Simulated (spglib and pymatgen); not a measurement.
La(AsRh)₂ in P4/nmm

Space group P4/nmm, origin choice 1 (No. 129); a = 4.3468 Å, b = 4.3468 Å, c = 9.8689 Å, α = 90.00°, β = 90.00°, γ = 90.00°

```csv
atom,site,symmetry,x,y,z
La,2c,4mm,0.0000,0.5000,0.2543
As,2b,-4m2,0.5000,0.5000,0.5000
As,2c,4mm,0.5000,0.0000,0.1343
Rh,2a,-4m2,0.0000,0.0000,0.0000
Rh,2c,4mm,0.5000,0.0000,0.3839
```

In the conventional cell, repeated periodically, the As atom at (0.5000, 0.5000, 0.5000) of the first cell is removed; no atom relaxes.

Question: Which space group has the crystal after this change?

Answer: Tetragonal, point group -42m (order 8, from 16), Pearson symbol tP9. Geometry alone; nothing is said of energy. Sites in one of the equivalent settings:

Space group P-4m2 (No. 115); a = 4.3468 Å, b = 4.3468 Å, c = 9.8689 Å, α = 90.00°, β = 90.00°, γ = 90.00°

```
atom  site  symmetry       x       y       z
----  ----  --------  ------  ------  ------
La      2g      2mm.  0.0000  0.5000  0.2543
As      1d      -4m2  0.0000  0.0000  0.5000
As      2g      2mm.  0.5000  0.0000  0.1343
Rh      1a      -4m2  0.0000  0.0000  0.0000
Rh      1b      -4m2  0.5000  0.5000  0.0000
Rh      2g      2mm.  0.5000  0.0000  0.3839
```

The structure is the DFT-relaxed one (GGA, GGA+U or r2SCAN) of Materials Project entry mp-1079347. (spglib and pymatgen; tolerance 0.01 Å.)
